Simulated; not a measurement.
A self-consistent single point of Cs2LiYI6 (Fm-3m, 10 atoms in the cell) with the unnamed code.

Level of theory: HSE06 (plane waves, PAW; the unnamed code).

```yaml
crystal:
  lattice:
    - [0.00000, 6.02671, 6.02671]
    - [6.02671, 0.00000, 6.02671]
    - [6.02671, 6.02671, 0.00000]
  atoms:
    - { symbol: Cs, position: [0.75000, 0.75000, 0.75000] }
    - { symbol: Cs, position: [0.25000, 0.25000, 0.25000] }
    - { symbol: Li, position: [0.50000, 0.50000, 0.50000] }
    - { symbol: Y, position: [0.00000, 0.00000, 0.00000] }
    - { symbol: I, position: [0.74862, 0.25138, 0.25138] }
    - { symbol: I, position: [0.25138, 0.74862, 0.74862] }
    - { symbol: I, position: [0.25138, 0.74862, 0.25138] }
    - { symbol: I, position: [0.74862, 0.25138, 0.74862] }
    - { symbol: I, position: [0.25138, 0.25138, 0.74862] }
    - { symbol: I, position: [0.74862, 0.74862, 0.25138] }
```

Reference input (self-consistent single point, DFT, PBE0, plane waves, default PAW files): basis.ecutwfc = 30.9 Ry; kpoints.mp_grid.grid = 2 2 2; hamiltonian.xc = pbe0; hamiltonian.pseudopotentials = {kind: paw}, with the files named one by one; scf.occupations.method = gaussian; scf.occupations.width = 0.0007 Ry. This run's input differs from it in these lines:

Input for the unnamed code:
```diff
@@ -23,3 +23,3 @@
 hamiltonian:
-  xc: pbe0
+  xc: hse06
   pseudopotentials:
```

Output (repeated stretches shortened):

```
   [... inner SCF lines left out ...]
SCF 1 stopped early in 3 iterations: F = -60486.872943 eV  dr2 = 1.22e-4
Functional: x = pbe(κ = 0.804, μ = 0.2195149727645171) + 0.25 (exact − pbe) at short range (hse, ω = 0.20786987370883472 Å⁻¹), c = pbe(β = 0.06672455060314922); HSE06 as pw.x's `hse` composes it (authors' and Libxc's form: `xc: wpbeh`)
Exchange kernel: α = 0.2500, screened, ω = 0.2079 Å⁻¹, Wigner–Seitz truncation, v(0) = 1034.4459 eV·Å³, q-mesh 2×2×2, nearest image of the exchange supercell L = 17.05 Å, pair-density grid 32×32×32, without the augmentation charges, whose exchange [...]
   [... lines left out ...]
hybrid outer 3: dexx = +1.398e-7 eV, tail = 9.62e-8 eV, Δε = 3.42e-3 eV (about 4.93e-4 eV left of the loop's levels), ΔF = 1.18e-2 eV/Å (tail 4.70e-2)
Exchange kernel: α = 0.2500, screened, ω = 0.2079 Å⁻¹, Wigner–Seitz truncation, v(0) = 1034.4459 eV·Å³, q-mesh 2×2×2, nearest image of the exchange supercell L = 17.05 Å, pair-density grid 32×32×32, without the augmentation charges, whose exchange [...]
SCF 5 converged in 3 iterations: F = -60528.410261 eV  dr2 = 1.46e-10
hybrid outer 4: dexx = +2.438e-9 eV, tail = 1.20e-9 eV, Δε = 1.21e-4 eV (about 2.08e-5 eV left of the loop's levels), ΔF = 4.19e-5 eV/Å (tail 2.88e-4)
solve of the band table under the exchange operator …
hybrid SCF converged: 4 outer / 17 inner (+3 warm-up), last move |dexx| = 2.44e-9 eV, tail = 1.20e-9 eV
Stability not checked (fock_operator)
Free energy (F): -60528.410261 eV
Frozen-core exchange: fock
Internal energy: -60528.410261 eV  (E = F + TS)
E sigma→0 (E₀):  -60528.410261 eV
Fermi energy:    5.220657 eV
--- Forces (eV/Å), atoms counted from 1 ---
   [... lines left out ...]
  atom  10  I      0.00000000     0.00000000     0.12000190
--- Stress (GPa, compression-positive) ---
       -0.095509       0.000000      -0.000000
       -0.000000      -0.095509       0.000000
        0.000000      -0.000000      -0.095509
  P = ⅓ Tr σ = -0.0955 GPa (-0.955 kbar)
  The stress holds the Pulay correction. Without it, at fixed plane waves, as pw.x and ABINIT print it: P = -0.1084 GPa
```

The run converged, with 20 iterations in all over 5 SCF loops. Against the reference run the pressure hardly changes (-0.13 to -0.10 GPa), the largest force moves little (0.118 to 0.120 eV/Å) and the gap on the mesh goes from 4.737 to 4.015 eV.

The starting cell comes from a database of computed structures (which also holds hypothetical and non-ambient phases and stackings), without a prior relaxation at this level. Its lattice was rescaled by a random factor within 2.5 % of one. Spin-orbit coupling is off. The unnamed code's pressure includes its estimate of the finite-basis (Pulay) stress.

Cost on one core of a shared machine: roughly 5 min.
